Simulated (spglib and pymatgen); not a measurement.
Space group R3c, hexagonal axes (No. 161); a = b = 8.8804 Å, c = 22.7342 Å, α = β = 90.00°, γ = 120.00°

| atom | site | symmetry | x | y | z |
|---|---|---|---|---|---|
| Hf | 6a | 3. | 0.0000 | 0.0000 | 0.1420 |
| Nb | 6a | 3. | 0.0000 | 0.0000 | 0.3573 |
| P | 18b | 1 | 0.3855 | 0.0491 | 0.0831 |
| O | 18b | 1 | 0.1721 | 0.1967 | 0.1958 |
| O | 18b | 1 | 0.1979 | 0.1637 | 0.3047 |
| O | 18b | 1 | 0.2046 | 0.0229 | 0.0934 |
| O | 18b | 1 | 0.0373 | 0.2010 | 0.4066 |

Problem. What layers does a cut along (012) meet, and what is the surface unit cell?

Solution. Surface mesh 8.880 Å × 9.150 Å, angle 90.0°, area 81.25 Å². The stacking repeats (up to a lateral shift) every 6.370 Å. Layers (atoms within 0.1 Å grouped), per mesh:

| layer | height (Å) | atoms | gap to next (Å) |
|---|---|---|---|
| 1 | 0.00 | O2 | 0.20 |
| 2 | 0.20 | O2 | 1.28 |
| 3 | 1.48 | O4 P2 | 0.44 |
| 4 | 1.92 | Hf2 | 0.53 |
| 5 | 2.46 | O4 | 0.28 |
| 6 | 2.73 | O2 | 0.58 |
| 7 | 3.31 | P2 | 0.55 |
| 8 | 3.86 | O2 | 0.37 |
| 9 | 4.23 | O4 | 0.43 |
| 10 | 4.67 | Nb2 | 0.39 |
| 11 | 5.06 | O4 P2 | 1.31 |

The structure is the DFT-relaxed one (GGA, GGA+U or r2SCAN) of Materials Project entry mp-2713909. By spglib and pymatgen, symprec 0.01 Å.
